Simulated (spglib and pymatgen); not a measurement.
## CaC2 in P-1

Space group P-1 (No. 2); a = 3.8558 Å, b = 3.9725 Å, c = 7.2629 Å, α = 81.47°, β = 86.77°, γ = 62.41°

```csv
atom,site,symmetry,x,y,z
Ca,2i,1,0.7744,0.0194,0.2475
C,2i,1,0.1315,0.4005,0.0602
C,2i,1,0.5518,0.3656,0.5660
```

### Question
Generate every atomic position in the conventional cell.

### Answer
6 atoms, in fractional coordinates:

| atom | x | y | z |
|---|---|---|---|
| Ca | 0.2256 | 0.9806 | 0.7525 |
| Ca | 0.7744 | 0.0194 | 0.2475 |
| C | 0.1315 | 0.4005 | 0.0602 |
| C | 0.8685 | 0.5995 | 0.9398 |
| C | 0.4482 | 0.6344 | 0.4340 |
| C | 0.5518 | 0.3656 | 0.5660 |

Structure: Materials Project mp-642822, relaxed with DFT. By spglib and pymatgen, symprec 0.01 Å.
